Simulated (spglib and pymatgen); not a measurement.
This cell was written in a non-standard basis with a shifted origin.

```
SnIr2Se5
1.0
   -5.07160     0.00000   -12.64598
    7.72712    -3.77811     0.00000
   -2.65552     0.00000    12.64598
Ir Se Sn
4 10 2
Direct
  0.03318   0.16770   0.19702
  0.53188   0.16770   0.40388
  0.03771   0.66770   0.20380
  0.52735   0.66770   0.39710
  0.46861   0.16770   0.76743
  0.32184   0.66770   0.55590
  0.24322   0.66770   0.04500
  0.61754   0.16770   0.66221
  0.82597   0.66770   0.74074
  0.94752   0.16770   0.93869
  0.73909   0.66770   0.86016
  0.53917   0.66770   0.02238
  0.02589   0.66770   0.57852
  0.09645   0.16770   0.83347
  0.11727   0.16770   0.46881
  0.44779   0.16770   0.13209
```

What is the symmetry of this crystal? Give space group, standard cell and sites.

Monoclinic, point group 2/m, Pearson symbol mP16; the primitive cell holds 16 atoms. Sites, in one of the equivalent choices of origin:

Space group P2/m (No. 10); a = 7.7271 Å, b = 3.7781 Å, c = 12.9218 Å, α = γ = 90.00°, β = 101.86°

```tsv
atom	site	symmetry	x	y	z
Sn	2n	m	0.1653	0.5000	0.3336
Ir	2m	m	0.7448	0.0000	0.1482
Ir	2n	m	0.2494	0.5000	0.1459
Se	2m	m	0.0434	0.0000	0.1032
Se	2m	m	0.4607	0.0000	0.2161
Se	2n	m	0.6650	0.5000	0.0268
Se	2n	m	0.1861	0.5000	0.7191
Se	2m	m	0.2434	0.0000	0.4653
```

Structure: Materials Project mp-1195050, relaxed with DFT. Worked out with spglib and pymatgen to 0.01 Å.
